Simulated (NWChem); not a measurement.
# CH3F3Hf; SMILES [F][Hf]([CH3])([F])[F]

Results from NWChem. Medium grid unless said otherwise, to which SCAN and Minnesota functionals are sensitive. Coordinates come from a PBE0/def2-SVP optimisation. Not confirmed as a minimum by frequencies. def2 effective core potentials on Hf; no spin-orbit coupling. B3LYP is NWChem's, with the RPA form of VWN correlation.

Task: Order these by “orbital gap (eV)”, lowest first: B3LYP/def2-SVP; N12/def2-SVP; Hartree-Fock/def2-SVP; LRC-wPBEh/def2-SVP; M05-2X/def2-SVP.

Result: N12/def2-SVP (5.50), B3LYP/def2-SVP (7.35), M05-2X/def2-SVP (10.26), LRC-wPBEh/def2-SVP (11.49), Hartree-Fock/def2-SVP (13.52)
